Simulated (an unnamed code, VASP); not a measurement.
# SnTe2 in two plane-wave programs, part 2 of 2

One calculation is typed for both programs; each brings its own data sets. How far apart do they land? The cell is taken from a series of runs on this material, whose earlier steps may have relaxed, scaled, displaced or heated it; both programs get it as it stands.

VASP 6.6.1 and the unnamed code.

So far: The structure; VASP: zone-centre phonons, PBE.

## 3. The unnamed code: zone-centre phonons, PBE

Level of this step: the unnamed code beside VASP: Kohn-Sham DFT, plane waves, PBE (unnamed code).

The unnamed code runs on its PAW soft_1 files.

The same cell, functional, mesh and smearing now go to the unnamed code, which takes its cutoff from its data sets.

The input, input.yaml:

```yaml
crystal:
  lattice:
    - [3.8021824467, 0.0, 0.0]
    - [-1.9010912234, 3.3586423205, 0.0]
    - [0.0, 0.0, 32.41096548]
  atoms:
    - { symbol: Sn, position: [0.3362209319, 0.6724418637, 0.3085375537] }
    - { symbol: Te, position: [0.6652228674, 0.3304457348, 0.3742711029] }
    - { symbol: Te, position: [0.6652228674, 0.3304457348, 0.2428040044] }
  periodic: [true, true, false]
kpoints:
  mp_grid: { grid: [12, 12, 1] }
hamiltonian:
  xc: pbe
  pseudopotentials: { kind: paw, paw: { folder: soft_1 } }
scf:
  occupations: { method: methfessel_paxton, width: 0.2 }
output:
  eigenvalues: true
phonons:
  method: dfpt
```

Launch:

```
$ dft run input.yaml --threads 4 --pin off --max-ram 16384MiB --backend cpu --events-out ev --progress --plain --runs-dir out
```

Numbers of over 12 decimals in the logs are rounded to 6 here.

The program printed:

```text
Warning: crystal.symmetry: narrowed to the stabiliser of the run's FFT grids — unitary ops 4 → 2. A phonons.method: dfpt run fills in the rows of the dynamical matrix that it does not solve by its symmetry operations, which is exact only for operations that map its FFT grids onto themselves: filled in by any other, the frequencies could depend on the order in which like atoms are typed, or, by more than the grids' own error, on where the crystal sits among the grids' points. Excluded: 2 operations. The run can therefore solve more perturbations, solve them on more k-points, or both, and cost more. [rest of the remark cut]
Engine: dft, aarch64-unknown-linux-gnu
Pseudopotentials: kind: paw
Pseudopotential: Sn, paw, valence charge 14, recommended cutoff 420 eV (normal), soft_1/Sn.paw
Pseudopotential: Te, paw, valence charge 16, recommended cutoff 420 eV (normal), soft_1/Te.paw
Functional definition: PBE
  parameter kappa = 0.804
  parameter beta = 0.066725
  exchange = pbe_x(kappa = kappa, mu = beta*pi^2/3)
  correlation = pbe_c(beta = beta)
Crystal: 3 atoms, lattice volume = 413.894 Å³
Basis set: ecut = 420 eV, 8105 PW (Γ), exchange–correlation on 54×54×450 points (8 copies of the dense FFT grid, shifted against one another)
Bands: 28, of which v1, the nominal top of the filled ones, is band 23 counted from 1 (22 counted from 0)
Symmetry: 4 space group operations
k-points: 43 of 144 (irreducible under 2 space group operations, time reversal used)
Non-local potential: Sn, projectors of the file, l = 0: 2, l = 1: 2, l = 2: 2, l = 3: 1
Non-local potential: Te, projectors of the file, l = 0: 2, l = 1: 2, l = 2: 2, l = 3: 1
PAW form: soft (Blöchl's): semilocal exchange-correlation on the pseudo side does not see the compensation charge
PAW one-centre angular grid: Sn, 590 points (default); XC on 64 Gauss nodes
PAW one-centre angular grid: Te, 590 points (default); XC on 64 Gauss nodes
Initial density: superposition of atomic densities (neutral atoms: chi_scale 0, normalization atom)
Initial wavefunctions: pseudopotential atomic-orbital guess
Functional: x = pbe(κ = 0.804, μ = 0.219515), c = pbe(β = 0.066725)
iter 1 solved again at ethr=4.73e-4 eV; its pass at ethr=3.10e-3 eV (dr2=2.18e-1 eV) is discarded
SCF iter   1: F=—  HF=-19984.115771 eV  |F-HF|=—  |Δ(HF+E_count)|=         —  Δρ=6.14e-3  dr2=2.22e-1  ethr=4.73e-4  ⟨swp⟩=2.0  Hψ=10161  notcnv=0
preconditioner: auto → LDOS  [metal: Δε(μ)=0.004 eV  Ē_g=8.028 eV  σ=0.200 eV  W_gap=0.02  n_scr=24 (ndim 8)  ℏωp=7.3 eV  f_vac=0.736  D(μ)=2.54/eV (n_scr^D=10)  β→1.0]
SCF iter   2: F=—  HF=-19984.064892 eV  |F-HF|=—  |Δ(HF+E_count)|=   5.09e-2  S|Δr|=    0.00e0  Δρ=2.16e-3  dr2=2.45e-2  ethr=4.73e-4  ⟨swp⟩=3.4  Hψ=2532  notcnv=0
SCF iter   3: F=—  HF=-19984.069806 eV  |F-HF|=—  |Δ(HF+E_count)|=   4.91e-3  S|Δr|=    0.00e0  Δρ=1.17e-3  dr2=1.21e-2  ethr=5.32e-5  ⟨swp⟩=2.8  Hψ=2601  notcnv=0
SCF iter   4: F=—  HF=-19984.066295 eV  |F-HF|=—  |Δ(HF+E_count)|=   3.51e-3  S|Δr|=    0.00e0  Δρ=1.81e-4  dr2=1.04e-4  ethr=2.63e-5  ⟨swp⟩=3.2  Hψ=2601  notcnv=0  defer=7
SCF iter   5: F=—  HF=-19984.066387 eV  |F-HF|=—  |Δ(HF+E_count)|=   9.16e-5  S|Δr|=    0.00e0  Δρ=4.56e-5  dr2=1.47e-5  ethr=2.26e-7  ⟨swp⟩=3.5  Hψ=2625  notcnv=0  defer=7
SCF iter   6: F=—  HF=-19984.066387 eV  |F-HF|=—  |Δ(HF+E_count)|=   9.18e-7  S|Δr|=    0.00e0  Δρ=1.33e-5  dr2=8.33e-7  ethr=3.19e-8  ⟨swp⟩=3.5  Hψ=2544  notcnv=0  defer=7
SCF iter   7: F=—  HF=-19984.066381 eV  |F-HF|=—  |Δ(HF+E_count)|=   6.75e-6  S|Δr|=    0.00e0  Δρ=2.96e-6  dr2=2.93e-8  ethr=1.81e-9  ⟨swp⟩=3.4  Hψ=2651  notcnv=0  defer=6
SCF iter   8: F=—  HF=-19984.066381 eV  |F-HF|=—  |Δ(HF+E_count)|=   9.72e-8  S|Δr|=    0.00e0  Δρ=5.64e-7  dr2=1.20e-9  ethr=6.37e-11  ⟨swp⟩=3.9  Hψ=2820  notcnv=0  defer=6
SCF iter   9: F=—  HF=-19984.066381 eV  |F-HF|=—  |Δ(HF+E_count)|=   1.15e-8  S|Δr|=    0.00e0  Δρ=1.89e-7  dr2=1.40e-10  ethr=2.61e-12  ⟨swp⟩=3.1  Hψ=2103  notcnv=0  defer=6
SCF iter  10: F=—  HF=-19984.066381 eV  |F-HF|=—  |Δ(HF+E_count)|=  4.00e-10  S|Δr|=    0.00e0  Δρ=6.24e-8  dr2=1.53e-11  ethr=1.00e-12  ⟨swp⟩=2.1  Hψ=1638  notcnv=0  defer=6
SCF iter  11: F=-19984.066381 eV  HF=-19984.066381 eV  |F-HF|=2.55e-11  |Δ(HF+E_count)|=  4.51e-10  S|Δr|=    0.00e0  Δρ=1.78e-8  dr2=1.39e-12  ethr=1.00e-12  ⟨swp⟩=15.5  Hψ=8460  notcnv=0
SCF 1 converged in 11 iterations: F = -19984.066381 eV  dr2 = 1.39e-12
  greatest PAW one-centre occupation: 0.998 electrons in one spin orbital (limit 2), on the Te atom at site 1 (counted from 0), in its partial waves of l = 2
DFPT response loops at Γ: preconditioner auto → none (partly filled bands, converged f_vac=0.739); β = 0.50; Broyden in place of MSR1
SCF converged after 11 iterations
Stability not checked: this state was not tested for a lower state beside it, because cold or Methfessel-Paxton smearing, or corrected tetrahedra, fill the levels in a way that the test cannot read (fill_not_monotonic; see scf.lower_state_search)
Free energy (F): -19984.066381 eV
Harris-Foulkes:  -19984.066381 eV  (|F-HF|=2.55e-11)
Internal energy: -19984.065794 eV  (E = F + TS)
E sigma→0 (E₀):  -19984.066234 eV
Entropy (-TS):   -0.000587 eV (-0.196 meV/atom)
Fermi energy:    -5.145820 eV
--- Per-component energies (eV) ---
  E_band       = -1250.964985
  E_kinetic    = 508.800509
  E_local      = -93875.956144  (includes V_loc(G=0)·N_el)
  E_nonlocal   = 275.085566
  E_hartree    = 46616.709837
  E_xc         = -369.305008
  E_vxc        = -281.866907  (∫ρ·V_xc dr)
  E_paw        = -13708.971541  (= ΣΔE_a)
  E_vpaw       = -1110.448232  (= ΣTr[D̂ρ^β])
  E_aug_tail   = 0.000468  (compensation charges beyond the density's cutoff)
  E_ewald      = 40569.570520
  E_smearing   = -0.000587  (= −TS)
  E_closure    = 0.000000  (closes the sum)
  Σ components = -19984.066381   (vs F -19984.066381, Δ=0.00e0)
--- Band table (eV; the first three rows and the last of 43) ---
  k-point 0: bands = [... 19 lower, -4.6465, -4.4596, -4.4550, -4.1156, -3.9827, -1.1528 (-1.1529°), -1.0881 (-1.0881°), -0.9761, ... 1 higher]
  k-point 1: bands = [... 19 lower, -5.5272, -4.6766, -4.6202, -4.0743, -4.0335, -1.4807 (-1.4807°), -0.8788 (-0.8788°), -0.8754, ... 1 higher]
  k-point 2: bands = [... 19 lower, -6.7109, -5.7582, -5.0031, -4.3060, -3.9748, -2.1661, -0.7433 (-0.7433°), -0.5262, ... 1 higher]
  k-point 42: bands = [... 19 lower, -8.2445, -8.1528, -6.7287, -5.9088, -5.2204, -3.3218, -1.2015, -1.0719, ... 1 higher]
  ° read free of the cell's end (the report's vacuum.weakly_bound_levels)
--- Phonons (Γ-DFPT): 9 representative perturbations + reference, on 43 of 144 k-points (Σ response iterations 34) ---
  ASR residual: 2.318e-4 → 0.000e0 eV/Å²; symmetrization residual: 5.971e-5 eV/Å²
  The last average, over the group as it would stand without the narrowing to the FFT grids, took up to 5.199e-6 eV/Å² of the zone centre's force constants
  ASR residual per site (eV/Å²): 2.32e-4 4.86e-5 4.94e-5
  Γ frequencies (cm⁻¹): 0.00 0.00 0.00 50.00 52.37 82.39 83.48 89.71 98.34
  non-analytic LO–TO correction: not included (Born effective charges unavailable; polar crystals: no LO–TO splitting at Γ)
```

Wall time 2.4 min (4 threads of Arm Neoverse V1, shared host); peak memory 1.9 GiB.

## 4. Differences

Known differences besides the potentials themselves: the unnamed code cuts the interaction across the vacuum, VASP repeats the sheet without a dipole correction; the data sets hold 46 valence electrons in the unnamed code (on its PAW soft_1 files) and 26 in VASP; the cutoff is 420 eV in the unnamed code and 500 eV in VASP. Total energies have different zeros and are not compared.

Both answers:

```
             quantity  unnamed  VASP  difference
optical mode 1 (cm⁻¹)    50.0  50.5        -0.5
optical mode 2 (cm⁻¹)    52.4  52.5     -0.22 %
optical mode 3 (cm⁻¹)    82.4  82.8     -0.51 %
optical mode 4 (cm⁻¹)    83.5  83.4     +0.15 %
optical mode 5 (cm⁻¹)    89.7  89.5     +0.19 %
optical mode 6 (cm⁻¹)    98.3  99.6     -1.27 %
```

Modes are paired by rising frequency, not by their patterns, so a pair may set unlike modes beside each other; they are those without the splitting of longitudinal modes. Where the cell holds vacuum, a pressure given here is an average over it and none of the material.

## 5. Summary of results

| Item | Value |
| --- | --- |
| r.m.s. difference of the optical zone-centre modes, each program's sorted by frequency (zone-centre phonons, PBE) | 0.59 cm⁻¹ |
| difference in optical mode 6 (zone-centre phonons, PBE) | -1.3 % |

The r.m.s. difference of the optical zone-centre modes, each program's sorted by frequency is 0.59 cm⁻¹ (zone-centre phonons, PBE). The data sets hold unlike numbers of valence electrons (46 in the unnamed code and 26 in VASP), so part of the differences may come from the potentials. Among the rows given in per cent, the largest difference of the zone-centre phonons, PBE pair is in optical mode 6, -1.3 %. How closely two codes agree says nothing of how well the functional describes the real material.

[Lines on the potential files, build, host, timing and source positions are cut from VASP's logs without a mark.]

[Logs are printed without paths, hosts, clocks, repeated set-up lines and the standing remarks that a program may print on its own settings, such as how far it seeks lower states.]

[Hosts, paths, dates, database ids (printed as entryN), source tags and the programs' standing remarks are cut or masked in the printed files.]

[VASP runs that did not converge can be left out without a line of their own.]
